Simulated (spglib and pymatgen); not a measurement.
```cif
data_As2K2Mn2
_chemical_formula_sum 'K2 Mn2 As2'
_space_group_name_H-M_alt 'P4/nmm :1'
_space_group_IT_number 129
_space_group_name_Hall 'P 4ab 2ab -1ab'
_cell_length_a 4.37187
_cell_length_b 4.37187
_cell_length_c 7.97463
_cell_angle_alpha 90.000
_cell_angle_beta 90.000
_cell_angle_gamma 90.000
loop_
_space_group_symop_operation_xyz
  'x, y, z'
  '-y+1/2, x+1/2, z'
  '-x, -y, z'
  'y+1/2, -x+1/2, z'
  'x+1/2, -y+1/2, -z'
  '-y, -x, -z'
  '-x+1/2, y+1/2, -z'
  'y, x, -z'
  '-x+1/2, -y+1/2, -z'
  'y, -x, -z'
  'x+1/2, y+1/2, -z'
  '-y, x, -z'
  '-x, y, z'
  'y+1/2, x+1/2, z'
  'x, -y, z'
  '-y+1/2, -x+1/2, z'
loop_
_atom_site_label
_atom_site_type_symbol
_atom_site_symmetry_multiplicity
_atom_site_Wyckoff_symbol
_atom_site_fract_x
_atom_site_fract_y
_atom_site_fract_z
_atom_site_occupancy
K1 K 2 c 0.00000 0.50000 0.34714 1
Mn1 Mn 2 a 0.00000 0.00000 0.00000 1
As1 As 2 c 0.50000 0.00000 0.17074 1
```

List the strongest reflections for Ag Kα radiation (λ = 0.560885 Å).

Simulated powder pattern, Ag Kα, λ = 0.560885 Å (kinematic, ideal powder, no thermal factors, no anomalous dispersion; the 30 strongest lines at most, above 1 %, up to 2θ = 30°):

```
2θ (°)  d (Å)  I/Imax (%)    hkl
------  -----  ----------  -----
4.03    7.975         100  (001)
8.39    3.834          18  (101)
10.41   3.091          18  (110)
10.92   2.946          87  (102)
11.17   2.882          14  (111)
13.18   2.443          63  (112)
14.74   2.186          55  (200)
15.29   2.108          16  (201)
16.00   2.016          27  (113)
16.99   1.899         6.7  (211)
17.79   1.814          20  (104)
18.39   1.755          41  (212)
19.27   1.675          23  (114)
20.25   1.595         3.6  (005)
20.91   1.546          19  (220)
21.30   1.517         6.2  (221)
23.18   1.396          18  (214)
23.41   1.383         3.7  (310)
23.65   1.369         9.3  (302)
23.76   1.362         2.4  (311)
24.36   1.329         5.5  (006)
24.80   1.306          18  (312)
25.14   1.288         7.1  (205)
26.43   1.227          12  (313)
27.58   1.176         5.1  (304)
27.98   1.160          11  (322)
28.58   1.136          12  (314)
28.59   1.136          13  (206)
29.27   1.110         4.2  (225)
29.74   1.093         5.9  (400)
```

Coordinates from mp-21847 of the Materials Project (computed, not measured). (spglib and pymatgen; tolerance 0.01 Å.)
